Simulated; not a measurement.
The program is run on TiS (Pm-3m, 2 atoms in the cell), and the run fails. The aim is a self-consistent single point with DFT, PBE, plane waves, default PAW files.

Cell that was meant: a = 3.1596 Å, b = 3.1596 Å, c = 3.1596 Å, α = 90.00°, β = 90.00°, γ = 90.00°.

Part of the input:

Input for the program:
```yaml
  pseudopotentials: { kind: paw }
scf:
  occupations: { method: cold, width: 0.0037 Ry }
  max_iter: 2
output:
  forces: true
  eigenvalues: true
```

The program printed (abridged):

```
SCF iter   1: F=—  HF=-3403.819529 eV  |F-HF|=—  |Δ(HF+E_count)|=         —  Δρ=8.23e-3  dr2=3.52e-2  ethr=1.77e-3  ⟨swp⟩=3.2  Hψ=2713  notcnv=0
all-band conjugate gradients solve this SCF's bands
preconditioner: auto → none
SCF iter   2: F=—  HF=-3403.813669 eV  |F-HF|=—  |Δ(HF+E_count)|=   5.86e-3  S|Δr|=    0.00e0  Δρ=2.82e-3  dr2=3.97e-3  ethr=1.96e-4  ⟨swp⟩=3.0  Hψ=1442  notcnv=0
Error: did not converge after 2 iterations: dr2 = 3.97e-3 (threshold 1.00e-7), under the density mixer `msr1`, which `scf.mixing.algorithm: auto` chose by the deck's other keys (type `scf.mixing.algorithm: msr1` to keep it); raise `scf.max_iter`, which need not help a stalled SCF, or adjust the mixing (`scf.mixing`) or, under a smearing, its width (`scf.occupations.width`, in either direction: another width is another result); this SCF holds its density and magnetisation to the symmetry operations that it keeps, and cannot end on a state that breaks one of them: if the state sought breaks one, re-run with `crystal.symmetry.detect: false`, without `crystal.symmetry.time_reversal: [...]
```

**Question.** Diagnose the run.

**Answer.** The fault is an iteration limit that is too low. The loop is cut before its threshold is met, so whatever is printed at the end is not self-consistent. To fix it, raise the limit, or leave it to the default. The run ended unconverged after 2 iterations.

The sound input it was made from differs as follows (other fixes are possible):
```diff
-  max_iter: 2
```

With that input, the run converged in 5 iterations: free energy E − TS (on the zero of these files) -3403.8132 eV; Fermi level (on the code's own zero) 13.03 eV; pressure -11.29 GPa (DFT, PBE, plane waves, default PAW files).

On the sound input: the starting cell was generated: these elements placed on a structure prototype, without a prior relaxation; it need not be a known phase or ordering of this composition. Its lattice was rescaled by a random factor within 2.5 % of one. Spin polarisation is off, so a magnetic state, if there is one, cannot be reached. With a pressure of about -11 GPa the cell is away from its equilibrium volume at this level. The program's pressure includes its estimate of the finite-basis (Pulay) stress.
